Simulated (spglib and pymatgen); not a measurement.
An unreduced description of a crystal follows.

```
CELL_PARAMETERS angstrom
      5.75337   -17.26011     7.17008
      5.75337     5.75337    -7.17008
      5.75337    -5.75337     7.17008
ATOMIC_POSITIONS crystal
  Ho 0.22373 0.02540 0.57142
  Ho 0.01451 0.96318 0.13686
  Ho 0.71042 0.87820 0.37893
  Ho 0.29540 0.09707 0.98986
  Ho 0.85762 0.39151 0.30364
  Ho 0.42929 0.81618 0.57508
  Ho 0.21042 0.37820 0.37893
  Ho 0.64840 0.59707 0.13686
  Ho 0.51451 0.31618 0.98986
  Ho 0.79540 0.18229 0.57508
  Ho 0.13851 0.52540 0.15664
  Ho 0.14840 0.68229 0.72208
  Ho 0.35762 0.30629 0.71842
  Ho 0.92929 0.46318 0.72208
  Ho 0.44260 0.61038 0.91457
  Ho 0.25333 0.42111 0.64675
  Ho 0.00462 0.80629 0.57142
  Ho 0.72373 0.67240 0.71842
  Ho 0.75333 0.56747 0.29311
  Ho 0.50462 0.89151 0.15664
  Ho 0.39969 0.92111 0.00039
  Ho 0.94260 0.11038 0.91457
  Ho 0.63851 0.17240 0.30364
  Ho 0.89969 0.06747 0.64675
  In 0.57651 0.24429 0.14675
  In 0.07651 0.74429 0.14675
  Pt 0.71326 0.88104 0.03007
  Pt 0.20396 0.11684 0.39185
  Pt 0.09658 0.26436 0.26343
  Pt 0.93976 0.76436 0.92025
  Pt 0.82651 0.49429 0.64675
  Pt 0.05644 0.22422 0.03007
  Pt 0.21326 0.72422 0.37325
  Pt 0.32651 0.99429 0.64675
  Pt 0.59658 0.10754 0.60661
  Pt 0.70396 0.87174 0.64675
  Pt 0.94906 0.37174 0.90165
  Pt 0.55644 0.38104 0.68689
  Pt 0.43976 0.60754 0.26343
  Pt 0.44906 0.61684 0.64675
```

Question: What is the symmetry of this crystal? Give space group, standard cell and sites.

Answer: Tetragonal, point group 4/mmm, Pearson symbol tI80; the primitive cell holds 40 atoms. Sites, in one of the equivalent choices of origin:

Space group I4/mcm (No. 140); a = b = 11.507 Å, c = 14.340 Å, α = β = γ = 90.00°

```csv
atom,site,symmetry,x,y,z
Ho,32m,1,0.0735,0.2074,0.1454
Ho,8h,m.2m,0.3232,0.1768,0.0000
Ho,8g,2.mm,0.0000,0.5000,0.1339
In,4c,4/m..,0.0000,0.0000,0.0000
Pt,16l,..m,0.3284,0.1716,0.1917
Pt,8h,m.2m,0.1274,0.3726,0.0000
Pt,4a,422,0.0000,0.0000,0.2500
```

The structure is the DFT-relaxed one (GGA, GGA+U or r2SCAN) of Materials Project entry mp-31109. Analysis: spglib and pymatgen, 0.01 Å.
